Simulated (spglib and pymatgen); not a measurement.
**Fe₂BO₄: one structure**

This cell was written in a non-standard basis with a shifted origin.

```xyz
28
Lattice="-7.2153 0.9949 6.2188 7.8694 8.9512 -7.0511 -8.5969 9.8783 3.1946" Properties=species:S:1:pos:R:3 pbc="T T T"
B      1.1131    10.5751    -3.0055
B     -5.0553    15.7721     0.2035
B    -10.5014    10.0810     5.7221
B     -8.0729     5.3997     5.7365
Fe    -1.4930     7.1665     1.0676
Fe    -1.2515    11.4796    -1.2480
Fe    -5.4668     8.8083     1.6634
Fe    -8.2395     9.3366     3.9823
Fe    -2.9820     4.2652     1.5584
Fe    -5.7083     4.4951     3.9790
Fe    -7.3172    16.5165     1.9433
Fe    -3.9778    11.7095     1.1726
O     -9.6890    10.6115     4.7104
O     -2.8370    12.5321    -0.2858
O    -10.3184     8.8181     6.1645
O     -4.1228     3.4427     3.0168
O     -6.3127    12.8367     2.7945
O     -0.6472     3.1381    -0.0635
O      2.1298     9.7924    -3.5702
O     -6.7873     8.1565     3.2057
O     -5.8677    15.2416     1.2152
O     -4.0328    14.9701    -0.3573
O      0.3007    10.0261    -1.9848
O     -0.1726     7.8182    -0.4748
O      3.3586     7.1567    -3.4335
O     -7.2605     5.9487     4.7158
O     -1.8742     5.1874     0.0824
O    -11.5239    10.8830     6.2829
```

Find the space group, the conventional cell and the occupied Wyckoff positions.

Orthorhombic, point group mmm, Pearson symbol oP28; the primitive cell holds 28 atoms. Sites, in one of the equivalent choices of origin:

Space group Pnma (No. 62); a = 9.4852 Å, b = 3.1745 Å, c = 9.5773 Å, α = β = γ = 90.00°

```tsv
atom	site	symmetry	x	y	z
Fe	4c	.m.	0.3984	0.2500	0.1854
Fe	4c	.m.	0.1183	0.7500	0.0665
B	4c	.m.	0.1681	0.7500	0.3704
O	4c	.m.	0.0257	0.7500	0.3723
O	4c	.m.	0.4944	0.2500	0.3868
O	4c	.m.	0.2420	0.7500	0.2437
O	4c	.m.	0.2441	0.7500	0.4976
```

Coordinates from mp-20302 of the Materials Project (computed, not measured). Analysis: spglib and pymatgen, 0.01 Å.
